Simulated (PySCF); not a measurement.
Gas-phase reaction: SnH2Cl2 → SnH2 + Cl2

Computed with PySCF and rigid-rotor harmonic-oscillator thermochemistry at 1 bar. † marks an energy on the PBE0/def2-TZVP geometry and frequencies. CCSD(T) freezes the core. All species are closed-shell singlets. Sn: scalar-relativistic def2 core potential, no spin-orbit coupling. SnH2Cl2, SnH2: computed as isolated molecules; such fragments, hydroxides, amides, oligomers or adducts are transient or little studied in the gas. CCSD(T) isn't extrapolated to the basis-set limit; its ΔH°(298 K) is 422.2 kJ in def2-SVP and 419.0 kJ in def2-TZVPP. The harmonic model lacks anharmonicity and excited electronic states, which grow with temperature; levels with a mode under 35 cm⁻¹ are left out. Soft modes under 120 cm⁻¹ make the harmonic entropy rough for SnH2Cl2.

| level | ΔE electronic, kJ | ΔH°(298 K), kJ | ΔS°(298 K), J/K | ΔG°(1000 K), kJ |
|---|---|---|---|---|
| BLYP/def2-TZVP† | 371 | 362 | 138 | 228 |
| CCSD(T)/def2-SVP† | 432 | 422 | 138 | 288 |
| r2SCAN/def2-TZVP† | 439 | 430 | 138 | 296 |
| ωB97M-V/def2-TZVP† | 427 | 417 | 138 | 283 |
| ωB97X-V/def2-TZVP† | 439 | 429 | 138 | 295 |
ΔH° is lowest at BLYP/def2-TZVP† and highest at r2SCAN/def2-TZVP†. No reference value is set beside these.
